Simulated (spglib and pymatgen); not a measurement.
KErS$_{2}$: trigonal, a = 3.9943 Å, b = 3.9943 Å, c = 21.9215 Å, α = 90.00°, β = 90.00°, γ = 120.00°.

### Question
Compute d for (213) and (3 2 -1) and their interplanar angle.

### Answer
d(213) = 1.287 Å, d(3 2 -1) = 0.793 Å, angle between normals 12.9°; both lie in the zone [-7 11 1].

### Question
Compute d for (232) and (310) and their interplanar angle.

### Answer
d(232) = 0.792 Å, d(310) = 0.959 Å, angle between normals 23.0°; both lie in the zone [-2 6 -7].

### Question
Compute d for (012) and (-1 1 0) and their interplanar angle.

### Answer
d(012) = 3.299 Å, d(-1 1 0) = 3.459 Å, angle between normals 61.5°; both lie in the zone [-2 -2 1].

Structure: Materials Project mp-4326, relaxed with DFT. By spglib and pymatgen, symprec 0.01 Å.
